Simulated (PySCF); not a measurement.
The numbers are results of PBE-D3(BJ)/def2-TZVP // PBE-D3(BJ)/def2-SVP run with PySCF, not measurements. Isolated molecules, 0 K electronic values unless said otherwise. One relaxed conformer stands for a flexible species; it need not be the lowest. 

Reference species: [Nb(OH)5] (neutral, multiplicity 1).

```yaml
charge on the central atom (Mulliken): 1.66 e
LUMO: -2.52 eV
```

Changed species: [Nb(OH)2(NH2)3] (3 of 5 OH replaced by NH2; the reference has 0 of 5 OH replaced by NH2).

Q: Predict the effect on the charge on the central atom (Mulliken) and LUMO.

A: the charge on the central atom (Mulliken) rises by 0.03 e, to 1.69 e; the LUMO rises by 0.51 eV, to -2.01 eV.
